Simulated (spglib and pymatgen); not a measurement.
```cif
data_Ge4Mn4
_chemical_formula_sum 'Mn4 Ge4'
_space_group_name_H-M_alt 'P213'
_space_group_IT_number 198
_space_group_name_Hall 'P 2ac 2ab 3'
_cell_length_a 4.72500
_cell_length_b 4.72500
_cell_length_c 4.72500
_cell_angle_alpha 90.000
_cell_angle_beta 90.000
_cell_angle_gamma 90.000
loop_
_atom_site_label
_atom_site_type_symbol
_atom_site_symmetry_multiplicity
_atom_site_Wyckoff_symbol
_atom_site_fract_x
_atom_site_fract_y
_atom_site_fract_z
_atom_site_occupancy
Mn1 Mn 4 a 0.86289 0.86289 0.86289 1
Ge1 Ge 4 a 0.15764 0.15764 0.15764 1
```

Q: Which lines does a powder of this crystal give with Fe Kα radiation (λ = 1.93735 Å)?

A: Simulated powder pattern, Fe Kα, λ = 1.93735 Å (kinematic, ideal powder, no thermal factors, no anomalous dispersion; the 30 strongest lines at most, above 1 %, up to 2θ = 90°):

| 2θ (°) | d (Å) | I/Imax (%) | hkl |
|---|---|---|---|
| 33.71 | 3.341 | 1.6 | (110) |
| 41.60 | 2.728 | 17 | (111) |
| 48.41 | 2.362 | 11 | (200) |
| 54.57 | 2.113 | 100 | (210)+(201) |
| 60.29 | 1.929 | 53 | (211) |
| 75.91 | 1.575 | 7.5 | (221) |
| 80.83 | 1.494 | 3.1 | (301)+(310) |
| 85.68 | 1.425 | 11 | (311) |

Coordinates from mp-1078464 of the Materials Project (computed, not measured). (spglib and pymatgen; tolerance 0.01 Å.)
